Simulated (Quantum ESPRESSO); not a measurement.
# AlN/SiC(110) interfaces, stepped through the in-plane cubic lattice constant, part 2 of 10

What law, if any, do the results for AlN/SiC(110) interfaces follow against the in-plane cubic lattice constant?

Quantum ESPRESSO 7.5; plane-wave DFT, LDA, GBRV ultrasoft pseudopotentials.

So far. Step 2 (Relaxing cell and ions, 4.261 Å):  The last row is no step: it is a fresh SCF in the final cell with a new plane-wave basis, -0 meV from the row before.

The structure was built from a prototype and need not be the compound's stable phase.

### 3. SCF with pw.x, 4.261 Å

A bulk run at that cell gives the reference energy and levels.

m0.first.bulk.in reads:

```
&control
  prefix = 'm0.first.bulk'
  outdir = './out'
  pseudo_dir = './pseudo'
  calculation = 'scf'
  tprnfor = .true.
/
&system
  ibrav = 0
  nat = 4
  ntyp = 2
  ecutwfc = 40
  ecutrho = 200
  occupations = 'smearing'
  smearing = 'fd'
  degauss = 0.002
  nbnd = 12
/
&electrons
  conv_thr = 1e-09
  mixing_beta = 0.4
  electron_maxstep = 120
/
ATOMIC_SPECIES
  Al  26.9815  al_lda_v1.uspp.F.UPF
  N   14.0070  n_lda_v1.2.uspp.F.UPF
CELL_PARAMETERS angstrom
  4.26100000000000 0.00000000000000 0.00000000000000
  0.00000000000000 3.01298199500000 0.00000000000000
  0.00000000000000 0.00000000000000 3.11065975600000
ATOMIC_POSITIONS crystal
  Al  -0.002578347400 0.000000000000 0.000000000000
  N   0.252578332900 0.500000000000 0.000000000000
  Al  0.497421665800 0.500000000000 0.500000000000
  N   0.752578348700 0.000000000000 0.500000000000
K_POINTS automatic
  6 8 8 0 0 0
```

Launch:

```bash
> OMP_NUM_THREADS=1 mpirun -n 4 pw.x -nk 4 -in m0.first.bulk.in > m0.first.bulk.out
```

The program printed:

```text
[banner, memory and clock lines left out]
Program PWSCF v.7.5 starts
[citation notice left out]

[...]
Message from routine setup:
[...]
bravais-lattice index     =            0
     lattice parameter (alat)  =       8.0521  a.u.
     unit-cell volume          =     269.4990 (a.u.)^3
     number of atoms/cell      =            4
     number of atomic types    =            2
     number of electrons       =        16.00
     number of Kohn-Sham states=           12
     kinetic-energy cutoff     =      40.0000  Ry
     charge density cutoff     =     200.0000  Ry
     scf convergence threshold =      1.0E-09
     mixing beta               =       0.4000
     number of iterations used =            8  plain     mixing
     Exchange-correlation= SLA  PZ   NOGX NOGC
                           (   1   1   0   0   0   0   0)

[...]
PseudoPot. # 1 for Al read from file:
     ./pseudo/al_lda_v1.uspp.F.UPF
     Pseudo is Ultrasoft + core correction, Zval =  3.0
     Generated by new atomic code, or converted to UPF format
     Using radial grid of  893 points,  3 beta functions with:
                l(1) =   0
                l(2) =   1
                l(3) =   2
     Q(r) pseudized with  8 coefficients,  rinner =    0.900   0.900   0.900
                                                       0.900   0.900

     PseudoPot. # 2 for N  read from file:
     ./pseudo/n_lda_v1.2.uspp.F.UPF
     Pseudo is Ultrasoft + core correction, Zval =  5.0
     Generated by new atomic code, or converted to UPF format
     Using radial grid of  729 points,  4 beta functions with:
                l(1) =   0
                l(2) =   0
                l(3) =   1
                l(4) =   1
     Q(r) pseudized with  8 coefficients,  rinner =    0.900   0.900   0.900

     atomic species   valence    mass     pseudopotential
     Al                3.00    26.98150     Al( 1.00)
     N                 5.00    14.00700     N ( 1.00)

      4 Sym. Ops. (no inversion) found

[...]
number of k points=   100  Fermi-Dirac smearing, width (Ry)=  0.0020

     Number of k-points >= 100: set verbosity='high' to print them.

     Dense  grid:    12883 G-vectors     FFT dimensions: (  40,  25,  27)

     Smooth grid:     9169 G-vectors     FFT dimensions: (  36,  24,  24)

     Initial potential from superposition of free atoms

     starting charge      15.9956, renormalised to      16.0000
     Starting wfcs are   16 randomized atomic wfcs

     per-process dynamical memory:    18.3 Mb

     Self-consistent Calculation

     iteration #  1     ecut=    40.00 Ry     beta= 0.40
     Davidson diagonalization with overlap
     ethr =  1.00E-02,  avg # of iterations =  3.7

     total energy              =     -53.77210834 Ry
     estimated scf accuracy    <       1.24666983 Ry

     iteration #  2     ecut=    40.00 Ry     beta= 0.40
[...]
total energy              =     -54.03715115 Ry
     estimated scf accuracy    <       0.03178039 Ry

     iteration #  3     ecut=    40.00 Ry     beta= 0.40
[...]
total energy              =     -54.03564494 Ry
     estimated scf accuracy    <       0.01051521 Ry

     iteration #  4     ecut=    40.00 Ry     beta= 0.40
[...]
total energy              =     -54.03620165 Ry
     estimated scf accuracy    <       0.00132652 Ry

     iteration #  5     ecut=    40.00 Ry     beta= 0.40
[...]
total energy              =     -54.03628861 Ry
     estimated scf accuracy    <       0.00010161 Ry

     iteration #  6     ecut=    40.00 Ry     beta= 0.40
[...]
total energy              =     -54.03632450 Ry
     estimated scf accuracy    <       0.00000765 Ry

     iteration #  7     ecut=    40.00 Ry     beta= 0.40
[...]
total energy              =     -54.03632209 Ry
     estimated scf accuracy    <       0.00000546 Ry

     iteration #  8     ecut=    40.00 Ry     beta= 0.40
[...]
total energy              =     -54.03632299 Ry
     estimated scf accuracy    <       0.00000005 Ry

     iteration #  9     ecut=    40.00 Ry     beta= 0.40
[...]
total energy              =     -54.03632300 Ry
     estimated scf accuracy    <       0.00000001 Ry

     iteration # 10     ecut=    40.00 Ry     beta= 0.40
[...]
total energy              =     -54.03632300 Ry
     estimated scf accuracy    <          2.2E-09 Ry

     iteration # 11     ecut=    40.00 Ry     beta= 0.40
[...]
End of self-consistent calculation

     Number of k-points >= 100: set verbosity='high' to print the bands.

     the Fermi energy is     9.2458 ev

!    total energy              =     -54.03632300 Ry
     estimated scf accuracy    <          1.8E-10 Ry
     smearing contrib. (-TS)   =       0.00000000 Ry
     internal energy E=F+TS    =     -54.03632300 Ry

     The total energy is F=E-TS. E is the sum of the following terms:
     one-electron contribution =      -1.14691598 Ry
     hartree contribution      =      11.01722087 Ry
     xc contribution           =     -19.68074583 Ry
     ewald contribution        =     -44.22588205 Ry

     convergence has been achieved in  11 iterations

     Forces acting on atoms (cartesian axes, Ry/au):

     atom    1 type  1   force =    -0.00014360    0.00000000    0.00000000
     atom    2 type  2   force =     0.00014596    0.00000000    0.00000000
     atom    3 type  1   force =    -0.00014590    0.00000000    0.00000000
     atom    4 type  2   force =     0.00014354    0.00000000    0.00000000

     Total force =     0.000290     Total SCF correction =     0.000002

[...]
```

Elapsed: 7 s, on 4 MPI ranks of Intel Xeon at 2.70GHz, shared host; peak memory 0.25 GiB.

Numbers from this step:

```
free energy                          : -735.2016 eV
Fermi energy                         : 9.246 eV
valence top, on the run's zero       : 7.253 eV
conduction bottom, on the run's zero : 10.28 eV
gap by band count                    : 3.028 eV
```

### 4. Electrostatic potential, 4.261 Å

plot_num = 11 writes the bare and Hartree potential, from which vacuum levels or, in a crystal, the mean potential are read.

m0.first.bulk.pot.in reads:

```
&inputpp
  prefix = 'm0.first.bulk'
  outdir = './out'
  filplot = 'm0.first.bulk.pot.dat'
  plot_num = 11
/
```

Launch:

```bash
> OMP_NUM_THREADS=1 mpirun -n 4 pp.x -in m0.first.bulk.pot.in > m0.first.bulk.pot.out
```

The program printed:

```text
[banner, memory and clock lines left out]
Program POST-PROC v.7.5 starts

          URL

     ./out/m0.first.bulk.save/

     IMPORTANT: XC functional enforced from input :
     Exchange-correlation= PZ
                           (   1   1   0   0   0   0   0)
     Any further DFT definition will be discarded
     Please, verify this is what you really want

     Calling punch_plot, plot_num =  11
     Writing data to file  m0.first.bulk.pot.dat
     Message from routine chdens:
     namelist plot not found or invalid, exiting
```

The job ended after 1.3 s (4 MPI ranks; peak memory 0.09 GiB; 3.5 s of CPU time).

Electrostatic potential energy of an electron; zero at the highest filled level of the SCF mesh. Potential energy, planar mean against z:

```tsv
z (Å)	potential energy, planar mean (eV)
0.00	-11.1
0.12	-10.5
0.23	-8.70
0.35	-6.37
0.46	-4.09
0.58	-2.39
0.69	-1.41
0.81	-1.20
0.92	-1.81
1.04	-3.15
1.15	-5.18
1.27	-7.57
1.38	-9.70
1.50	-11.0
1.61	-11.0
1.73	-9.70
1.84	-7.57
1.96	-5.18
2.07	-3.15
2.19	-1.81
2.30	-1.20
2.42	-1.41
2.53	-2.39
2.65	-4.09
2.77	-6.37
2.88	-8.70
3.00	-10.5
```

(Continued in part 3 of 10.)

[Logs are printed without paths, hosts, clocks, repeated set-up lines and the standing remarks that a program may print on its own settings, such as how far it seeks lower states.]

[Hosts, paths, dates, database ids (printed as entryN), source tags and the programs' standing remarks are cut or masked in the printed files.]

[Maps of the electrostatic potential energy from the unnamed code leave out the sawtooth potential of an applied field or a dipole correction, so their vacuum need not be flat; planar profiles and work functions include it.]
